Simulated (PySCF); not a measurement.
Gas-phase reaction: GaH3 + 4 F = GaF + 3 HF

Energies from PySCF (xtb for GFN2), thermal terms from the rigid-rotor harmonic-oscillator model, ideal gas at 1 bar. † marks an energy on the PBE0/def2-TZVP geometry and frequencies; other levels use their own. CCSD(T) freezes the core. Open shells (unrestricted): F (multiplicity 2); the rest are closed-shell singlets. GFN2 has no spin-polarisation term. Spin-orbit splitting is ignored; it lowers the true energy and changes the entropy of F. B3LYP is the form with VWN-RPA correlation. Ga: all electrons, no relativistic terms. GaH3: computed as isolated molecules; such fragments, hydroxides, amides, oligomers or adducts are transient or little studied in the gas. CCSD(T) isn't extrapolated to the basis-set limit.

```json
[
 {"level": "B3LYP/def2-TZVP†", "ΔH°(298 K), kJ": "-1457"},
 {"level": "CCSD(T)/def2-SVP†", "ΔH°(298 K), kJ": "-1342"},
 {"level": "CCSD(T)/def2-TZVPP†", "ΔH°(298 K), kJ": "[?]"},
 {"level": "GFN2-xTB", "ΔH°(298 K), kJ": "[?]"},
 {"level": "HF/def2-TZVP†", "ΔH°(298 K), kJ": "[?]"},
 {"level": "M06-2X/def2-TZVP†", "ΔH°(298 K), kJ": "[?]"},
 {"level": "PBE/def2-TZVP†", "ΔH°(298 K), kJ": "-1536"},
 {"level": "PBE0/def2-QZVP†", "ΔH°(298 K), kJ": "-1459"},
 {"level": "LDA/def2-TZVP†", "ΔH°(298 K), kJ": "-1763"},
 {"level": "ωB97X-V/def2-TZVP†", "ΔH°(298 K), kJ": "-1436"}
]
```

**Question.** Complete the blanks.

**Answer.** 
- CCSD(T)/def2-TZVPP†, ΔH°(298 K), kJ: -1446
- GFN2-xTB, ΔH°(298 K), kJ: -1410
- HF/def2-TZVP†, ΔH°(298 K), kJ: -940
- M06-2X/def2-TZVP†, ΔH°(298 K), kJ: -1480
